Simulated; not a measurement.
## A defect in a wire: armchair germanene nanoribbon (N = 3, H edges), P in place of one edge or surface Ge

What does the defect do to the conductance?

Method: DFT PBE, plane waves, PAW; relaxation of a wire's period, in the first sound run; inputs show where later runs differ.

**1. Starting point**

The cell holds 10 atoms: 6 Ge and 4 H. Its edges and angles: a = 13.703 Å, b = 7.670 Å, c = 7.080 Å, α = 90.0°, β = 90.0°, γ = 90.0°. Vacuum lies along a and b. The structure's axis is c.

As a file:

```cif
data_structure
_symmetry_space_group_name_H-M 'P 1'
_symmetry_Int_Tables_number 1
_cell_length_a 13.7030
_cell_length_b 7.6700
_cell_length_c 7.0800
_cell_angle_alpha 90.000
_cell_angle_beta 90.000
_cell_angle_gamma 90.000
_cell_volume 744.12
loop_
_atom_site_label
_atom_site_type_symbol
_atom_site_fract_x
_atom_site_fract_y
_atom_site_fract_z
_atom_site_occupancy
Ge1 Ge 0.35085 0.54368 0.00000 1
Ge2 Ge 0.64915 0.54368 0.00000 1
Ge3 Ge 0.35085 0.45632 0.33333 1
Ge4 Ge 0.64915 0.45632 0.33333 1
H5 H 0.25542 0.45632 0.43997 1
H6 H 0.74458 0.45632 0.43997 1
Ge7 Ge 0.50000 0.54368 0.50000 1
Ge8 Ge 0.50000 0.45632 0.83333 1
H9 H 0.25542 0.54368 0.89336 1
H10 H 0.74458 0.54368 0.89336 1
```

**2. Relaxing the period**

Band widths follow the bond lengths, so the wire is relaxed first. The atoms and the third cell vector are free; the box across stays fixed as vacuum. A Fermi-Dirac smearing is set since the result may be a metal. The pressure printed is a third of the stress's trace over the whole box, vacuum included; only the stress along the axis is relaxed.

File input.yaml:

```yaml
crystal:
  lattice:
    - [13.703, 0.0, 0.0]
    - [0.0, 7.67, 0.0]
    - [0.0, 0.0, 7.08]
  atoms:
    - { symbol: Ge, position: [0.350850059, 0.543676662, 0.0] }
    - { symbol: Ge, position: [0.649152614, 0.543676662, 0.0] }
    - { symbol: Ge, position: [0.350850059, 0.456323338, 0.333333333] }
    - { symbol: Ge, position: [0.649152614, 0.456323338, 0.333333333] }
    - { symbol: H, position: [0.255418521, 0.456323338, 0.439971751] }
    - { symbol: H, position: [0.744584151, 0.456323338, 0.439971751] }
    - { symbol: Ge, position: [0.500001336, 0.543676662, 0.5] }
    - { symbol: Ge, position: [0.500001336, 0.456323338, 0.833333333] }
    - { symbol: H, position: [0.255418521, 0.543676662, 0.893361582] }
    - { symbol: H, position: [0.744584151, 0.543676662, 0.893361582] }
kpoints:
  mp_grid: { grid: [1, 1, 12] }
scf:
  occupations: { method: fermi_dirac, width: 0.05 }
hamiltonian:
  xc: pbe
relax:
  cell: { fix: [a, b, alpha, beta, gamma] }
  max_steps: 60
```

Command:

```console
dft run input.yaml --threads 4 --pin off --max-ram 16384MiB --backend cpu --events-out ev --progress --plain --runs-dir out
```

Numbers of over 12 decimals in the logs are rounded to 6 here.

The log of the run:

```text
Engine: dft, aarch64-unknown-linux-gnu
Pseudopotentials: kind: paw
Pseudopotential: Ge, paw, valence charge 14, recommended cutoff 420 eV (normal), Ge.paw
Pseudopotential: H, paw, valence charge 1, recommended cutoff 420 eV (normal), H.paw
Functional definition: PBE
  parameter kappa = 0.804
  parameter beta = 0.066725
  exchange = pbe_x(kappa = kappa, mu = beta*pi^2/3)
  correlation = pbe_c(beta = beta)
Crystal: 10 atoms, lattice volume = 744.122 Å³
Basis set: ecut = 420 eV, 14563 PW (Γ), exchange–correlation on 192×108×96 points (8 copies of the dense FFT grid, shifted against one another)
Bands: 54, of which v1, the nominal top of the filled ones, is band 44 counted from 1 (43 counted from 0)
Symmetry: 4 space group operations
Space group: P2/m (ITA 10), of the structure as read, at distance tolerance 9.1e-5 Å
k-points: 7 of 12
Non-local potential: Ge, projectors of the file, l = 0: 2, l = 1: 2, l = 2: 3, l = 3: 1
Non-local potential: H, projectors of the file, l = 0: 2, l = 1: 1
PAW form: soft (Blöchl's): semilocal exchange-correlation on the pseudo side does not see the compensation charge
PAW one-centre angular grid: Ge, 590 points (default); XC on 64 Gauss nodes
PAW one-centre angular grid: H, 110 points (default); XC on 64 Gauss nodes
Initial density: superposition of atomic densities (neutral atoms: chi_scale 0, normalization atom), corrected by the library's trained network
Initial wavefunctions: pseudopotential atomic-orbital guess
Functional: x = pbe(κ = 0.804, μ = 0.219515), c = pbe(β = 0.066725)
SCF iter   1: F=—  HF=-25828.218295 eV  |F-HF|=—  |Δ(HF+E_count)|=         —  Δρ=1.94e-3  dr2=8.91e-2  ethr=1.77e-3  ⟨swp⟩=7.4  Hψ=1562  notcnv=0  defer=2
preconditioner: auto → Resta (q_TF=auto, 1.911 Å⁻¹)  ε∞=1.9  [insulator: Δε(μ)=0.666 eV  Ē_g=7.713 eV  σ=0.050 eV  W_gap=1.00  n_scr=84 (ndim 8)  ℏωp=7.2 eV  f_vac=0.668  D(μ)=0.01/eV (n_scr^D=0)  ε∞_Penn≈1.9  vacuum switching on, ρ_ref=4.3e-3 e/Å³]
SCF iter   2: F=—  HF=-25828.206733 eV  |F-HF|=—  |Δ(HF+E_count)|=   1.16e-2  Δρ=9.09e-4  dr2=1.15e-2  ethr=1.01e-4  ⟨swp⟩=3.0  Hψ=581  notcnv=0  defer=20
SCF iter   3: F=—  HF=-25828.215953 eV  |F-HF|=—  |Δ(HF+E_count)|=   9.22e-3  Δρ=2.91e-4  dr2=1.43e-3  ethr=1.31e-5  ⟨swp⟩=2.3  Hψ=498  notcnv=0  defer=20
SCF iter   4: F=—  HF=-25828.218764 eV  |F-HF|=—  |Δ(HF+E_count)|=   2.81e-3  Δρ=8.36e-5  dr2=1.16e-4  ethr=1.63e-6  ⟨swp⟩=3.3  Hψ=717  notcnv=0  defer=20
SCF iter   5: F=—  HF=-25828.218877 eV  |F-HF|=—  |Δ(HF+E_count)|=   1.13e-4  Δρ=4.32e-5  dr2=4.03e-5  ethr=1.32e-7  ⟨swp⟩=2.0  Hψ=668  notcnv=0  defer=20
SCF iter   6: F=—  HF=-25828.218879 eV  |F-HF|=—  |Δ(HF+E_count)|=   1.13e-6  Δρ=1.74e-5  dr2=2.68e-6  ethr=4.58e-8  ⟨swp⟩=2.0  Hψ=441  notcnv=0  defer=20
SCF iter   7: F=—  HF=-25828.218877 eV  |F-HF|=—  |Δ(HF+E_count)|=   1.65e-6  Δρ=4.82e-6  dr2=1.81e-7  ethr=3.05e-9  ⟨swp⟩=2.0  Hψ=668  notcnv=0  defer=20
SCF iter   8: F=-25828.218877 eV  HF=-25828.218877 eV  |F-HF|=9.03e-8  |Δ(HF+E_count)|=   8.76e-8  Δρ=1.30e-6  dr2=1.40e-8  ethr=1.14e-10  ⟨swp⟩=4.0  Hψ=1120  notcnv=0
SCF 1 converged in 8 iterations: F = -25828.218877 eV  dr2 = 1.40e-8
  greatest PAW one-centre occupation: 0.998 electrons in one spin orbital (limit 2), on the Ge atom at site 2 (counted from 0), in its partial waves of l = 2
relax step   1: F+E_penalty+E_count = -25828.21887711 eV  Δ(F+E_penalty+E_count) = +0.000e0 eV  max|allowed force component| = 1.302e0 eV/Å  Δτ_max = 0.0000 Å  P = -0.357 GPa  Ω = 744.122 Å³  fix = [a, b, alpha, beta, gamma]  reactions: a -0.385, b +0.192 GPa; alpha -0.159 GPa/rad  (8 SCF iters, dr2 threshold 1.00e-7 eV, accepted)
Crystal: 10 atoms, lattice volume = 737.827 Å³
Basis set: ecut = 420 eV, 14427 PW (Γ), exchange–correlation on 192×108×96 points (8 copies of the dense FFT grid, shifted against one another)
Initial density: handed on by an earlier stage of this run
Initial wavefunctions: those handed on with the density
iter 1 solved again at ethr=4.40e-4 eV; its pass at ethr=3.10e-3 eV (dr2=3.87e-1 eV) is discarded
SCF iter   1: F=—  HF=-25828.765833 eV  |F-HF|=—  |Δ(HF+E_count)|=         —  Δρ=8.82e-3  dr2=3.88e-1  ethr=4.40e-4  ⟨swp⟩=1.7  Hψ=1940  notcnv=0
preconditioner: auto → Resta (q_TF=auto, 1.914 Å⁻¹)  ε∞=1.8  [insulator: Δε(μ)=0.706 eV  Ē_g=7.917 eV  σ=0.050 eV  W_gap=1.00  n_scr=84 (ndim 8)  ℏωp=7.2 eV  f_vac=0.674  D(μ)=0.01/eV (n_scr^D=0)  ε∞_Penn≈1.8  vacuum switching on, ρ_ref=4.5e-3 e/Å³]
SCF iter   2: F=—  HF=-25828.709118 eV  |F-HF|=—  |Δ(HF+E_count)|=   5.67e-2  Δρ=4.32e-3  dr2=8.29e-2  ethr=4.40e-4  ⟨swp⟩=2.9  Hψ=524  notcnv=0
SCF iter   3: F=—  HF=-25828.702340 eV  |F-HF|=—  |Δ(HF+E_count)|=   6.78e-3  Δρ=6.35e-4  dr2=3.88e-3  ethr=9.42e-5  ⟨swp⟩=2.7  Hψ=535  notcnv=0
SCF iter   4: F=—  HF=-25828.701996 eV  |F-HF|=—  |Δ(HF+E_count)|=   3.45e-4  Δρ=1.54e-4  dr2=2.70e-4  ethr=4.40e-6  ⟨swp⟩=2.0  Hψ=686  notcnv=0
SCF iter   5: F=—  HF=-25828.702172 eV  |F-HF|=—  |Δ(HF+E_count)|=   1.76e-4  Δρ=5.18e-5  dr2=5.94e-5  ethr=3.07e-7  ⟨swp⟩=2.0  Hψ=686  notcnv=0
SCF iter   6: F=—  HF=-25828.702181 eV  |F-HF|=—  |Δ(HF+E_count)|=   9.10e-6  Δρ=2.32e-5  dr2=6.96e-6  ethr=6.75e-8  ⟨swp⟩=3.0  Hψ=674  notcnv=0
SCF iter   7: F=-25828.702190 eV  HF=-25828.702189 eV  |F-HF|=8.57e-7  |Δ(HF+E_count)|=   7.93e-6  Δρ=7.41e-6  dr2=4.88e-7  ethr=1.14e-9  ⟨swp⟩=4.4  Hψ=1136  notcnv=0
SCF 2 converged in 7 iterations: F = -25828.702190 eV  dr2 = 4.88e-7
  greatest PAW one-centre occupation: 0.998 electrons in one spin orbital (limit 2), on the Ge atom at site 7 (counted from 0), in its partial waves of l = 2
relax step   2: F+E_penalty+E_count = -25828.70218966 eV  Δ(F+E_penalty+E_count) = -4.833e-1 eV  max|allowed force component| = 2.847e-1 eV/Å  Δτ_max = 0.1937 Å  P = +0.157 GPa  Ω = 737.827 Å³  energy of the carried Pulay correction = +6.236e-4 eV  fix = [a, b, alpha, beta, gamma]  reactions: a +0.228, b +0.121 GPa; alpha +0.091 GPa/rad  (7 SCF iters, dr2 threshold 1.00e-6 eV, accepted)
Crystal: 10 atoms, lattice volume = 737.954 Å³
iter 1 solved again at ethr=8.98e-5 eV; its pass at ethr=3.10e-3 eV (dr2=7.90e-2 eV) is discarded
SCF iter   1: F=—  HF=-25828.782585 eV  |F-HF|=—  |Δ(HF+E_count)|=         —  Δρ=4.01e-3  dr2=7.90e-2  ethr=8.98e-5  ⟨swp⟩=2.9  Hψ=1520  notcnv=0
preconditioner: auto → Resta (q_TF=auto, 1.914 Å⁻¹)  ε∞=1.9  [insulator: Δε(μ)=0.727 eV  Ē_g=7.840 eV  σ=0.050 eV  W_gap=1.00  n_scr=84 (ndim 8)  ℏωp=7.2 eV  f_vac=0.671  D(μ)=0.01/eV (n_scr^D=0)  ε∞_Penn≈1.9  vacuum switching on, ρ_ref=4.5e-3 e/Å³]
SCF iter   2: F=—  HF=-25828.767704 eV  |F-HF|=—  |Δ(HF+E_count)|=   1.49e-2  Δρ=1.87e-3  dr2=1.58e-2  ethr=8.98e-5  ⟨swp⟩=2.0  Hψ=520  notcnv=0
SCF iter   3: F=—  HF=-25828.765355 eV  |F-HF|=—  |Δ(HF+E_count)|=   2.35e-3  Δρ=3.40e-4  dr2=2.03e-3  ethr=1.79e-5  ⟨swp⟩=2.1  Hψ=497  notcnv=0
SCF iter   4: F=—  HF=-25828.765110 eV  |F-HF|=—  |Δ(HF+E_count)|=   2.45e-4  Δρ=8.43e-5  dr2=1.35e-4  ethr=2.31e-6  ⟨swp⟩=2.0  Hψ=444  notcnv=0
SCF iter   5: F=—  HF=-25828.765011 eV  |F-HF|=—  |Δ(HF+E_count)|=   9.87e-5  Δρ=2.82e-5  dr2=9.54e-6  ethr=1.53e-7  ⟨swp⟩=2.1  Hψ=484  notcnv=0
SCF iter   6: F=-25828.765018 eV  HF=-25828.765017 eV  |F-HF|=1.32e-6  |Δ(HF+E_count)|=   5.34e-6  Δρ=9.24e-6  dr2=8.14e-7  ethr=1.14e-9  ⟨swp⟩=3.0  Hψ=1465  notcnv=0
SCF 3 converged in 6 iterations: F = -25828.765018 eV  dr2 = 8.14e-7
  greatest PAW one-centre occupation: 0.998 electrons in one spin orbital (limit 2), on the Ge atom at site 3 (counted from 0), in its partial waves of l = 2
relax step   3: F+E_penalty+E_count = -25828.76501814 eV  Δ(F+E_penalty+E_count) = -6.283e-2 eV  max|allowed force component| = 1.305e-1 eV/Å  Δτ_max = 0.1100 Å  P = +0.031 GPa  Ω = 737.954 Å³  energy of the carried Pulay correction = +6.109e-4 eV  fix = [a, b, alpha, beta, gamma]  reactions: a -0.115, b +0.153 GPa; alpha +0.029 GPa/rad  (6 SCF iters, dr2 threshold 1.00e-6 eV, accepted)
[...]
relax step   4: F+E_penalty+E_count = -25828.79318029 eV  Δ(F+E_penalty+E_count) = -2.816e-2 eV  max|allowed force component| = 7.215e-2 eV/Å  Δτ_max = 0.1547 Å  P = -0.034 GPa  Ω = 740.665 Å³  energy of the carried Pulay correction = +3.418e-4 eV  fix = [a, b, alpha, beta, gamma]  reactions: a -0.148, b +0.176 GPa; alpha +0.016 GPa/rad  (7 SCF iters, dr2 threshold 1.00e-6 eV, accepted)
[...]
relax step   5: F+E_penalty+E_count = -25828.79850131 eV  Δ(F+E_penalty+E_count) = -5.321e-3 eV  max|allowed force component| = 1.841e-2 eV/Å  Δτ_max = 0.0296 Å  P = +0.082 GPa  Ω = 738.068 Å³  energy of the carried Pulay correction = +5.996e-4 eV  fix = [a, b, alpha, beta, gamma]  reactions: a +0.039, b +0.193 GPa; alpha -0.010 GPa/rad  (6 SCF iters, dr2 threshold 3.25e-7 eV, accepted)
[...]
relax step   6: F+E_penalty+E_count = -25828.79839669 eV  Δ(F+E_penalty+E_count) = +1.046e-4 eV  max|allowed force component| = 1.919e-2 eV/Å  Δτ_max = 0.0103 Å  P = +0.051 GPa  Ω = 739.495 Å³  energy of the carried Pulay correction = +4.579e-4 eV  fix = [a, b, alpha, beta, gamma]  reactions: a -0.022, b +0.203 GPa; alpha -0.003 GPa/rad  (6 SCF iters, dr2 threshold 2.12e-8 eV, accepted)
[...]
relax step   7: F+E_penalty+E_count = -25828.79859927 eV  Δ(F+E_penalty+E_count) = -2.026e-4 eV  max|allowed force component| = 1.263e-2 eV/Å  Δτ_max = 0.0104 Å  P = +0.069 GPa  Ω = 739.209 Å³  energy of the carried Pulay correction = +4.862e-4 eV  fix = [a, b, alpha, beta, gamma]  reactions: a +0.009, b +0.190 GPa; alpha -0.002 GPa/rad  (6 SCF iters, dr2 threshold 2.30e-8 eV, accepted)
[...]
relax step   8: F+E_penalty+E_count = -25828.79872718 eV  Δ(F+E_penalty+E_count) = -1.279e-4 eV  max|allowed force component| = 1.006e-3 eV/Å  Δτ_max = 0.0046 Å  P = +0.067 GPa  Ω = 739.160 Å³  energy of the carried Pulay correction = +4.911e-4 eV  fix = [a, b, alpha, beta, gamma]  reactions: a +0.006, b +0.196 GPa; alpha -0.004 GPa/rad  (6 SCF iters, dr2 threshold 9.97e-9 eV, accepted)
Initial wavefunctions: pseudopotential atomic-orbital guess (no wavefunctions were taken with the density)
iter 1 solved again at ethr=5.18e-8 eV; its pass at ethr=3.10e-3 eV (dr2=4.56e-5 eV) is discarded
SCF iter   1: F=—  HF=-25828.798291 eV  |F-HF|=—  |Δ(HF+E_count)|=         —  Δρ=6.79e-6  dr2=3.93e-8  ethr=5.18e-8  ⟨swp⟩=3.7  Hψ=2679  notcnv=0
preconditioner: auto → Resta (q_TF=auto, 1.914 Å⁻¹)  ε∞=1.8  [insulator: Δε(μ)=0.788 eV  Ē_g=7.880 eV  σ=0.050 eV  W_gap=1.00  n_scr=84 (ndim 8)  ℏωp=7.2 eV  f_vac=0.673  D(μ)=0.00/eV (n_scr^D=0)  ε∞_Penn≈1.8  vacuum switching on, ρ_ref=4.5e-3 e/Å³]
SCF iter   2: F=—  HF=-25828.798245 eV  |F-HF|=—  |Δ(HF+E_count)|=   4.62e-5  Δρ=3.60e-6  dr2=1.32e-8  ethr=4.46e-11  ⟨swp⟩=3.0  Hψ=721  notcnv=0
SCF iter   3: F=—  HF=-25828.798245 eV  |F-HF|=—  |Δ(HF+E_count)|=   8.03e-8  Δρ=8.66e-7  dr2=1.76e-9  ethr=1.50e-11  ⟨swp⟩=2.0  Hψ=476  notcnv=0
SCF iter   4: F=—  HF=-25828.798245 eV  |F-HF|=—  |Δ(HF+E_count)|=   3.99e-9  Δρ=1.21e-7  dr2=1.71e-10  ethr=2.00e-12  ⟨swp⟩=2.0  Hψ=686  notcnv=0
SCF iter   5: F=-25828.798245 eV  HF=-25828.798245 eV  |F-HF|=1.46e-11  |Δ(HF+E_count)|=  1.46e-11  Δρ=5.05e-8  dr2=1.26e-11  ethr=1.00e-12  ⟨swp⟩=4.0  Hψ=1119  notcnv=0
SCF 9 converged in 5 iterations: F = -25828.798245 eV  dr2 = 1.26e-11
relax step   9: F+E_penalty+E_count = -25828.79824484 eV  Δ(F+E_penalty+E_count) = +4.823e-4 eV  max|allowed force component| = 1.069e-3 eV/Å  Δτ_max = 0.0000 Å  P = +0.066 GPa  Ω = 739.160 Å³  fix = [a, b, alpha, beta, gamma]  reactions: a +0.005, b +0.195 GPa; alpha -0.004 GPa/rad  stress off target by 1.79e-3 GPa on what of the cell is left free  SCF on the basis re-selected at this cell (its energy is not comparable with the rows above)  (5 SCF iters)
basis re-selected at this cell: Δ(F+E_penalty+E_count) = +4.823e-4 eV, ΔP = -0.001 GPa vs the last step (what re-selecting the basis moved, of the pressure what is left beyond the Pulay correction that the steps carried, after the strain that the cell walked since its last selection, with what the two solves' SCF thresholds leave and, on support functions, any second-order correction that the steps lacked; it is no m [...]
SCF converged after 5 iterations
Free energy (F): -25828.798245 eV
Harris-Foulkes:  -25828.798245 eV  (|F-HF|=1.46e-11)
Internal energy: -25828.798175 eV  (E = F + TS)
E sigma→0 (E₀):  -25828.798210 eV
Entropy (-TS):   -0.000070 eV (-0.007 meV/atom)
Fermi energy:    -2.084039 eV
--- Per-component energies (eV) ---
  E_band       = -1775.442236
  E_kinetic    = 712.737636
  E_local      = -33122.126988  (includes V_loc(G=0)·N_el)
  E_nonlocal   = 2512.878237
  E_hartree    = 15208.312448
  E_xc         = -482.469700
  E_vxc        = -424.101895  (∫ρ·V_xc dr)
  E_paw        = -12116.399504  (= ΣΔE_a)
  E_vpaw       = -1871.450789  (= ΣTr[D̂ρ^β])
  E_aug_tail   = -0.003101  (compensation charges beyond the density's cutoff)
  E_ewald      = 1458.272795
  E_smearing   = -0.000070  (= −TS)
  E_closure    = -0.000000  (closes the sum)
  Σ components = -25828.798245   (vs F -25828.798245, Δ=0.00e0)
--- Forces (eV/Å), atoms counted from 1 ---
  atom   1  Ge     0.00056313     0.00027671     0.00069520
  atom   2  Ge    -0.00056313     0.00027671     0.00069520
  atom   3  Ge     0.00056313    -0.00027671    -0.00069520
  atom   4  Ge    -0.00056313    -0.00027671    -0.00069520
  atom   5  H     -0.00106884     0.00035581     0.00038597
  atom   6  H      0.00106884     0.00035581     0.00038597
  atom   7  Ge     0.00000000     0.00010032     0.00015729
  atom   8  Ge     0.00000000    -0.00010032    -0.00015729
  atom   9  H     -0.00106884    -0.00035581    -0.00038597
  atom  10  H      0.00106884    -0.00035581    -0.00038597
  max |Σ_I F_I| component: 5.42e-20 eV/Å
--- Stress (GPa, compression-positive) ---
        0.004640       0.000000       0.000000
        0.000000       0.195393       0.003570
        0.000000       0.003570      -0.001791
  P = ⅓ Tr σ = 0.0661 GPa (0.661 kbar)
--- Relaxed structure (8 steps of the walk, 8 accepted, 1 SCFs on fresh bases) ---
  F+E_penalty+E_count = -25828.79824484 eV   max|allowed force component| = 1.069e-3 eV/Å   (the final SCF, on the basis selected at the relaxed cell)
  cell:  # Å, volume = 739.1601 Å³
    - [13.703, 0.0, 0.0]
    - [0.0, 7.67, 0]
    - [0.0, 0, 7.032787]
  atoms:
    - { symbol: Ge, position: [0.357906, 0.542561, 0.00457842] }
    - { symbol: Ge, position: [0.642094, 0.542561, 0.00457842] }
    - { symbol: Ge, position: [0.357906, 0.457439, 0.328755] }
    - { symbol: Ge, position: [0.642094, 0.457439, 0.328755] }
    - { symbol: H, position: [0.261740, 0.511761, 0.432152] }
    - { symbol: H, position: [0.738260, 0.511761, 0.432152] }
    - { symbol: Ge, position: [0.5, 0.547982, 0.500239] }
    - { symbol: Ge, position: [0.5, 0.452018, 0.833095] }
    - { symbol: H, position: [0.261740, 0.488239, 0.901181] }
    - { symbol: H, position: [0.738260, 0.488239, 0.901181] }
```

It took 34 s on 4 threads of Arm Neoverse V2, shared host; peak memory 1.4 GiB; 2.2 min of CPU time.

The steps of the relaxation:

```tsv
step	energy less that of the first step (eV)	largest force component (eV/Å)	pressure (GPa)	volume (Å³)
1	0.0000	1.3018	-0.36	744.12
2	-0.4833	0.2847	0.16	737.83
3	-0.5461	0.1305	0.03	737.95
4	-0.5743	0.0721	-0.03	740.67
5	-0.5796	0.0184	0.08	738.07
6	-0.5795	0.0192	0.05	739.49
7	-0.5797	0.0126	0.07	739.21
8	-0.5799	0.0010	0.07	739.16
9*	-0.5794	0.0011	0.07	739.16
```

Relaxation steps marked * repeat the geometry before them on a plane-wave basis chosen anew for their cell, so energy and pressure can jump there.

The run keeps the 4 symmetry operations that it works with, so distortions that break them were not tested.

```tsv
cell as run	before	after	change
c (Å)	7.080	7.033	-0.7 %
```

The atoms that moved most (Å, along periodic axes as changes of fractional coordinates times the final cell, across vacuum about the mean position):

```tsv
atom	dx	dy	dz	length
H9	0.087	-0.425	0.055	0.437
H5	0.087	0.425	-0.055	0.437
H10	-0.087	-0.425	0.055	0.437
H6	-0.087	0.425	-0.055	0.437
Ge4	-0.097	0.009	-0.032	0.102
Ge2	-0.097	-0.009	0.032	0.102
Ge3	0.097	0.009	-0.032	0.102
Ge1	0.097	-0.009	0.032	0.102
```

This step gave:

```yaml
cell_length_along_the_wire: 7.033 Å
```

The cell's length comes to 7.033 Å with spin left out.

[end of part 1 of 5]

[Logs are printed without paths, hosts, clocks, repeated set-up lines and the standing remarks that a program may print on its own settings, such as how far it seeks lower states.]

[Hosts, paths, dates, database ids (printed as entryN), source tags and the programs' standing remarks are cut or masked in the printed files.]
